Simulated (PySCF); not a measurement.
Gas-phase reaction: 4 C3H8 → H2 + 3 C4H10 (n-butane)

Energies from PySCF, thermal terms from the rigid-rotor harmonic-oscillator model, ideal gas at 1 bar. The comparison is the NASA 1993 polynomial table, which mixes measured and estimated data. S°(298 K) at PBE0/def2-TZVP differs from the NASA 1993 table for C4H10 (n-butane) (-9 J/mol/K); whether the harmonic model or the table's entry is off was not settled. † marks an energy on the PBE0/def2-TZVP geometry and frequencies. CCSD(T) freezes the core. All species are closed-shell singlets. B3LYP is the form with VWN-RPA correlation. CCSD(T) isn't extrapolated to the basis-set limit. The harmonic model lacks anharmonicity and excited electronic states, which grow with temperature; levels with a mode under 35 cm⁻¹ are left out. Internal rotation in C3H8, C4H10 (n-butane) is treated as a harmonic vibration of one conformer, which makes the entropy rough.

ΔH° and ΔS° at 298 K: table 41 kJ, -21 J/K; B3LYP/def2-TZVP† 58 kJ, -42 J/K; CCSD(T)/def2-SVP† 44 kJ, -42 J/K; HF/def2-TZVP† 66 kJ, -42 J/K.

Question: With the heat capacities included, give log10 K at 500, 600, 1600, 1800, 2500 K for each.

Answer: 
```
T (K)  table  B3LYP/def2-TZVP†  CCSD(T)/def2-SVP†  HF/def2-TZVP†
-----  -----  ----------------  -----------------  -------------
500     -5.2              -8.1               -6.6           -9.0
600     -4.4              -7.0               -5.8           -7.7
1600    -1.4              -3.3               -2.8           -3.6
1800    -1.2              -3.0               -2.6           -3.3
2500    -0.6              -2.4               -2.1           -2.5
```
Ten kJ in ΔG° is worth 1.04 decades in K at 500 K and 0.21 at 2500 K. Holding ΔH° and ΔS° at their 298 K values would give -2.0 (table), -3.4 (B3LYP/def2-TZVP†), -3.1 (CCSD(T)/def2-SVP†) at 2500 K.
